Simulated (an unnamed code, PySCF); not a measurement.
Molecule: Li$_{3}$ (charge 0, doublet). It need not be the lowest isomer of its formula. SMILES: [Li][Li][Li]
Coordinates optimised at B3LYP-D3(BJ)/def2-TZVP (unnamed code):
```
Li
Li 1 2.7852
Li 1 2.7852 2 75.11
```
Charge 0, spin multiplicity 2.

Quantity: vertical ionisation energy (to the singlet state of charge +1; each state is the SCF solution reached for its spin; the UHF <S^2> is 1.23 for the doublet (pure: 0.75); for the singlet the Hartree-Fock reference is unstable and T1 is 0.019; for the doublet T1 is 0.146), in eV. Correlated levels leave the core frozen unless marked. Open shells are spin-unrestricted. No spin-orbit coupling. Non-relativistic. CBS marks a two-point X^-3 extrapolation of the correlation energy; Hartree-Fock from the larger set.

| level | program | vertical ionisation energy (eV) |
|---|---|---|
| r2SCAN/def2-TZVPD | unnamed code | 4.35 |
| MP2/CBS(def2-TZVPPD,def2-QZVPPD) | unnamed code | 3.92 |
| RI-MP2/def2-QZVPPD | unnamed code | 3.96 |
| CCSD/def2-TZVPPD | unnamed code | 4.16 |
| CCSD/def2-QZVPPD | unnamed code | 4.15 |
| CCSD(T)/def2-TZVPPD | unnamed code | 4.18 |

For comparison, minus the highest occupied orbital energy (PySCF): 2.87 eV at MN15/def2-TZVPD, 2.66 eV at BP86/def2-TZVPD, 2.86 eV at TPSSh/def2-TZVPD.
